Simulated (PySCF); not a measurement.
Gas-phase reaction: InBr₃ + InHCl₂ + 3 HBr = 3 Br₂ + 2 InH₂Cl

Computed with PySCF (xtb for GFN2) and rigid-rotor harmonic-oscillator thermochemistry at 1 bar. † marks an energy on the PBE0/def2-TZVP geometry and frequencies; other levels use their own. All species are closed-shell singlets. B3LYP is the form with VWN-RPA correlation. In: scalar-relativistic def2 core potential, no spin-orbit coupling. Br: all electrons, no relativistic terms. InHCl₂, InH₂Cl: computed as isolated molecules; such fragments, hydroxides, amides, oligomers or adducts are transient or little studied in the gas.

```csv
level,"ΔH°(298 K), kJ"
B3LYP/def2-TZVP†,614
BLYP/def2-TZVP†,…
GFN2-xTB,482
M06-2X/def2-TZVP†,671
PBE0/def2-SVP†,…
PBE0/def2-TZVP,…
r2SCAN/def2-TZVP†,…
LDA/def2-TZVP†,611
ωB97M-V/def2-TZVP†,639
```

Task: Complete the blanks.

Result: 
- BLYP/def2-TZVP†, ΔH°(298 K), kJ: 582
- PBE0/def2-SVP†, ΔH°(298 K), kJ: 660
- PBE0/def2-TZVP, ΔH°(298 K), kJ: 636
- r2SCAN/def2-TZVP†, ΔH°(298 K), kJ: 652
